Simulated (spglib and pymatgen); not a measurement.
```cif
data_Ba8Bi4Dy4O24
_chemical_formula_sum 'Ba8 Dy4 Bi4 O24'
_space_group_name_H-M_alt 'Fm-3m'
_space_group_IT_number 225
_space_group_name_Hall '-F 4 2 3'
_cell_length_a 8.71427
_cell_length_b 8.71427
_cell_length_c 8.71427
_cell_angle_alpha 90.000
_cell_angle_beta 90.000
_cell_angle_gamma 90.000
loop_
_atom_site_label
_atom_site_type_symbol
_atom_site_symmetry_multiplicity
_atom_site_Wyckoff_symbol
_atom_site_fract_x
_atom_site_fract_y
_atom_site_fract_z
_atom_site_occupancy
Ba1 Ba 8 c 0.25000 0.25000 0.25000 1
Dy1 Dy 4 b 0.50000 0.50000 0.50000 1
Bi1 Bi 4 a 0.00000 0.00000 0.00000 1
O1 O 24 e 0.00000 0.00000 0.24439 1
```

### Question
Which lines does a powder of this crystal give with Fe Kα radiation (λ = 1.93735 Å)?

### Answer
Simulated powder pattern, Fe Kα, λ = 1.93735 Å (kinematic, ideal powder, no thermal factors, no anomalous dispersion; the 30 strongest lines at most, above 1 %, up to 2θ = 90°):

| 2θ (°) | d (Å) | I/Imax (%) | hkl |
|---|---|---|---|
| 22.20 | 5.031 | 1.4 | (111) |
| 25.69 | 4.357 | 6.4 | (200) |
| 36.65 | 3.081 | 100 | (220) |
| 52.80 | 2.179 | 27 | (400) |
| 59.62 | 1.949 | 2.9 | (420) |
| 65.99 | 1.779 | 40 | (422) |
| 77.93 | 1.540 | 18 | (440) |
| 83.67 | 1.452 | 1.5 | (442)+(600) |
| 89.34 | 1.378 | 20 | (620) |

The structure is the DFT-relaxed one (GGA, GGA+U or r2SCAN) of Materials Project entry mp-545659. Worked out with spglib and pymatgen to 0.01 Å.
